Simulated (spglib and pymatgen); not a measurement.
LiGa: one structure

Consider the following.

```cif
data_Ga2Li2
_chemical_formula_sum 'Li2 Ga2'
_space_group_name_H-M_alt 'P 1'
_space_group_IT_number 1
_cell_length_a 4.35707
_cell_length_b 4.35707
_cell_length_c 4.35707
_cell_angle_alpha 60.000
_cell_angle_beta 60.000
_cell_angle_gamma 60.000
loop_
_space_group_symop_operation_xyz
  'x, y, z'
loop_
_atom_site_label
_atom_site_type_symbol
_atom_site_fract_x
_atom_site_fract_y
_atom_site_fract_z
_atom_site_occupancy
Li1 Li 0.50000 0.50000 0.50000 1
Li2 Li 0.75000 0.75000 0.75000 1
Ga1 Ga 0.00000 0.00000 0.00000 1
Ga2 Ga 0.25000 0.25000 0.25000 1
```

### Question
Determine the space group and list the independent atoms.

### Answer
Cubic, point group m-3m, Pearson symbol cF16; the primitive cell holds 4 atoms. Sites, in one of the equivalent choices of origin:

Space group Fd-3m, origin choice 1 (No. 227); a = b = c = 6.162 Å, α = β = γ = 90.00°

| atom | site | symmetry | x | y | z |
|---|---|---|---|---|---|
| Li | 8a | -43m | 0.0000 | 0.0000 | 0.0000 |
| Ga | 8b | -43m | 0.5000 | 0.5000 | 0.5000 |

The structure is the DFT-relaxed one (GGA, GGA+U or r2SCAN) of Materials Project entry mp-1307. Analysis: spglib and pymatgen, 0.01 Å.
